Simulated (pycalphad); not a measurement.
Source of the numbers: pycalphad with the COST 507 light-alloy database (1999); pressure 1 atm. No gas phase is included, though pure Ti would boil below 3577 °C. These are 1990s assessments: newer ones move some temperatures and phases. Kinetics are ignored, which matters at the lower temperatures.

# W-4.692Ti (wt.%): equilibrium cooling sequence

| T (°C) | phases above | phases below |
|---|---|---|
| 3209.4 | liquid | bcc + liquid |
| 2585.3 | bcc + liquid | bcc |
| 305.2 | bcc | bcc + hcp |

Changes were sought between steps of 75 K, so a narrower field can be missed.
